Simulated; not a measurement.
The compound is IrSe2 (1T sheet).

The cell holds 3 atoms: 1 Ir and 2 Se. Its edges and angles: a = 3.696 Å, b = 3.696 Å, c = 29.947 Å, α = 90.0°, β = 90.0°, γ = 120.0°. Vacuum lies along c.

```xyz
3
Lattice="2.6133 -2.6133 0.0000 -2.6133 0.0000 -2.6133 17.2899 17.2899 -17.2899" Properties=species:S:1:pos:R:3
Ir    5.5060    5.5060   -5.5060
Se    5.3930    5.3930   -8.0064
Se    5.6190    3.0057   -5.6190
```

The structure was relaxed with PBE. The structure was generated from a model, not taken from a measurement. The runs that relaxed it are not among those shown. The program's search for lower electronic states was switched off, so nothing shows that the state found is the lowest. Spin-orbit coupling is left out unless a run names it. PAW set soft_2, made with PBE.

A constrained-RPA run (non-magnetic PBE; Ir t2g + anion p, bands v9 to v1, 6×6×1 mesh, medium accuracy) builds 9 functions on bands 6.4 eV wide, with 17.0 electrons in the window. The bare on-site interaction is 14.2 eV and the bare J 0.58 eV.

Q: Estimate U, U′ and J.

On the Ir t2g shell, U = 3.53 eV (25 % of the bare value), U′ = 2.68 eV, J = 0.41 eV.

The parent state is non-magnetic and the interaction static (zero frequency); U depends on the window and the orbitals, so it belongs to this model alone. Spin-orbit coupling, which is strong for atoms this heavy, is left out. A window that holds the anion p bands defines a model with explicit ligands; its U belongs to that model and is not the U of DFT+U.

Measured cost: 5.3 min on 8 threads of Arm Neoverse V2, shared host (SCF and constrained RPA, PBE, IrSe2, 3 atoms, k-mesh 6×6×1, cutoff 420 eV, screening k-mesh 6×6×1).

[Paths, hosts, dates, memory and timing lines, banners, echoed tables and standing remarks are left out of the program output.]

[Logs are printed without paths, hosts, clocks, repeated set-up lines and the standing remarks that a program may print on its own settings, such as how far it seeks lower states.]

[Runs of the session that timed out or met a known fault of the program may be left out.]

[Hosts, paths, dates, database ids (printed as entryN), source tags and the programs' standing remarks are cut or masked in the printed files.]
